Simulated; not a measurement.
**By hand: formation energy of YSiNO2 (P4/mmm) from the elements**

This concerns the formation energy of YSiNO2 (P4/mmm) from the elements. Reaction: Si (diamond) + Y (hcp) + 1/2 N2 (gas) + O2 (gas) → YSiNO2 (P4/mmm). The sign is products less reactants. The value is per atom of the solid.

YSiNO2 (P4/mmm), 5 atoms in the cell; this is a structure built by hand that this text hasn't matched to a measured one. Conventional cell: a = b = 3.6094 Å, c = 3.7151 Å, α = β = γ = 90.00°.

The program with PAW potentials; structures come from PBE relaxations, nuclei static, no net charge. The program runs with its PAW set soft_1. Other levels take these structures, unless marked own geometry. The lattices are those relaxed with PBE, so at other levels the solids can be strained, which adds to the spread. A dispersion term (D3(BJ), or D4 for r2SCAN) was computed beside these levels and is taken off wherever the name lacks it. Space groups of crystals are read within 0.01 Å.

Total energies of the cells in eV, at zero smearing width. They compare only within one column; the weights balance every element.

| cell | atoms | weight | r2SCAN | r2SCAN (own geometry) |
|---|---|---|---|---|
| YSiNO2 (P4/mmm) | 5 | +2 | -6028.20828 | -6028.22787 |
| Si (diamond) | 2 | −1 | -1278.12992 | -1278.13233 |
| Y (hcp) | 2 | −1 | -7719.45326 | -7719.45606 |
| N2 (gas) | 2 | −1 | -769.62317 | -769.62876 |
| O2 (gas) | 2 | −2 | -1131.97288 | -1131.97928 |

r2SCAN: 2 × (-6028.20828) − (-1278.12992) − (-7719.45326) − (-769.62317) − 2 × (-1131.97288) = -25.264 eV; dividing by 10 atoms gives -2.53 eV/atom.

r2SCAN (own geometry): 2 × (-6028.22787) − (-1278.13233) − (-7719.45606) − (-769.62876) − 2 × (-1131.97928) = -25.280 eV; dividing by 10 atoms gives -2.53 eV/atom.

What follows from the r2SCAN value: A formula unit of YSiNO2 has 5 atoms, so it forms with -2.5264 × 5 = -12.632 eV, or -1218.8 kJ/mol at 96.485 kJ/mol per eV.
